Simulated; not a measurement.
## Effort and miss along a sweep of kpoints.mp_grid.grid: a sheet of KCl (4 atoms in the cell)

```xyz
4
Lattice="5.1104 0.0000 0.0000 0.0000 5.1104 0.0000 0.0000 0.0000 17.0498" Properties=species:S:1:pos:R:3 pbc="T T T"
K      2.5552     0.0000    10.0498
K      0.0000     2.5552     7.0000
Cl     0.0000     0.0000     8.5249
Cl     2.5552     2.5552     8.5249
```

Method: PBE (plane waves, PAW).

Base settings: basis.ecutwfc = 420 eV; kpoints.mp_grid.grid = 5 5 1; hamiltonian.xc = pbe; hamiltonian.pseudopotentials = {kind: paw} (the program's default PAW files); scf.occupations.method = cold; scf.occupations.width = 0.136 eV.

Misses are taken against the tightest run, 16 16 1, which need not be fully converged itself. The energy is the free energy per atom.

The count of work is k-points × plane waves × bands × iterations; it is no time, and leaves out set-up, grids and terms that scale otherwise. 

The starting cell was generated: these elements placed on a structure prototype, without a prior relaxation; it need not be a known phase or ordering of this composition.

The runs (kpoints.mp_grid.grid): 1 1 1 | 2 2 1 | 3 3 1 | 4 4 1 | 5 5 1 | 6 6 1 | 7 7 1 | 9 9 1 | 10 10 1 | 13 13 1 | 16 16 1.

Q: Which is the coarsest setting among those run that, with all tighter ones, holds the energy within 5 meV/atom of the reference, and what does it save?

A: 2 2 1, off by 3.4 meV/atom; it needs 0.067 of the reference's count of work.

Q: Which is the coarsest setting among those run that, with all tighter ones, holds the energy within 1 meV/atom of the reference, and what does it save?

A: 3 3 1, off by 0.05 meV/atom; it needs 0.067 of the reference's count of work.

Q: What does the step from 2 2 1 to 6 6 1 buy?

A: It takes the miss in the energy from 3.4 to 0.00 meV/atom, for 3.3 times the count of work.

```
kpoints.mp_grid.grid  energy less reference (meV/atom)  largest difference in the force on any atom (eV/Å)  count of work / reference
--------------------  --------------------------------  --------------------------------------------------  -------------------------
1 1 1                                            58.27                                               0.145                      0.022
2 2 1                                             3.35                                               0.001                      0.067
3 3 1                                             0.05                                               0.000                      0.067
4 4 1                                             0.00                                               0.000                       0.13
5 5 1                                             0.00                                               0.000                       0.13
6 6 1                                             0.00                                               0.000                       0.22
7 7 1                                             0.00                                               0.000                       0.22
9 9 1                                             0.00                                               0.000                       0.33
10 10 1                                           0.00                                               0.000                       0.47
13 13 1                                           0.00                                               0.000                       0.62
16 16 1                                           0.00                                               0.000                        1.0
```

Keys are those of the program.
